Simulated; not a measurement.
We look at the energy of the free C(0001) layer (cell A) over C (diamond, Fd-3m). Reaction: 2 C (diamond) → cell A. The sign is products less reactants. The value is per atom of the right-hand side.

Cell A: a layer of C (graphite, P6₃/mmc), 2 atoms, hexagonal cell of 2.46 Å (5.3 Å²), symmetry P6/mmm within 0.02 Å, 0.0 Å thick under 16 Å of vacuum, in-plane vectors held at the crystal's; planes from bottom to top: C2, all atoms in one plane; all atoms within 0.5 Å of the crystal's sites, in a cell too small to show a reconstruction; spin state with PBE: run without spin, k-point mesh 14×14×1.
```
CELL_PARAMETERS angstrom
      2.46499     0.00000     0.00000
     -1.23250     2.13474     0.00000
      0.00000     0.00000    16.00000
ATOMIC_POSITIONS crystal
  C  0.00000 0.00000 0.50000
  C  0.33333 0.66667 0.50000
```

Reference: C (diamond, Fd-3m), 2 atoms in the cell, k-point mesh 16×16×16 on the run's own vectors. Conventional cell: a = b = c = 3.5569 Å, α = β = γ = 90.00°.

All numbers come from an electronic-structure code, plane waves with PAW, the program's default PAW set, cutoff 420 eV, 500 eV for r2SCAN. The structures are at rest with PBE+D3(BJ), within the held lattices; other levels are single points on them. HSE06 runs on coarser k-point meshes, mended by the PBE difference between the two meshes. Neutral cells; Fermi-Dirac smearing of at most 0.05 eV in the solids, energies taken to zero width. The lattices are those relaxed with PBE+D3(BJ), so at other levels the solids can be strained, which adds to the spread. A dispersion term (D3(BJ), or D4 for r2SCAN) was computed beside these levels and is taken off wherever the name lacks it. No zero-point or thermal terms.

Task: Predict the value from r2SCAN.

Result: -95 meV/atom, for 2 C (diamond) → cell A.

Task: How does the value move with the functional?

Result: 
```tsv
Level	value (meV/atom)	less r2SCAN
PBE	-136	-41
PBE+D3(BJ)	-32	63
HSE06	-60	35
```

The levels shown span 104 meV/atom, from PBE (-136) to PBE+D3(BJ) (-32).
